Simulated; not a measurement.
Molecule: propan-2-ol, C$_{3}$H$_{8}$O, net charge 0, singlet state. SMILES: CC(C)O
Coordinates optimised at B3LYP-D3(BJ)/def2-TZVP:
```xyz
12

O      0.0347     1.3712    -0.1556
C     -0.0020     0.0373     0.3642
H      0.8765     1.7719     0.0865
H      0.0091     0.0792     1.4623
C     -1.3197    -0.5631    -0.0881
C      1.1999    -0.7688    -0.1098
H     -1.3550    -0.6146    -1.1781
H      1.2108    -0.8247    -1.2002
H     -2.1540     0.0500     0.2534
H      2.1353    -0.3089     0.2197
H     -1.4404    -1.5708     0.3127
H      1.1710    -1.7843     0.2909
```
Charge 0, spin multiplicity 1.

Parts of the frozen-core correlation energy in 6-31G* (hartree). Frozen orbitals: 4; correlated occupied orbitals by spin: 13 and 13; virtual: 59 and 59. No spin-orbit coupling. Non-relativistic.

```json
[
 {"term": "reference (HF)", "value": "-193.11454"},
 {"term": "MP2 opposite-spin", "value": "-0.43489"},
 {"term": "MP2 same-spin", "value": "-0.13998"},
 {"term": "CCSD correlation", "value": "-0.61966"},
 {"term": "(T)", "value": "-0.01555"},
 {"term": "T1 diagnostic", "value": "0.009"},
 {"term": "largest doubles amplitude", "value": "0.019"}
]
```
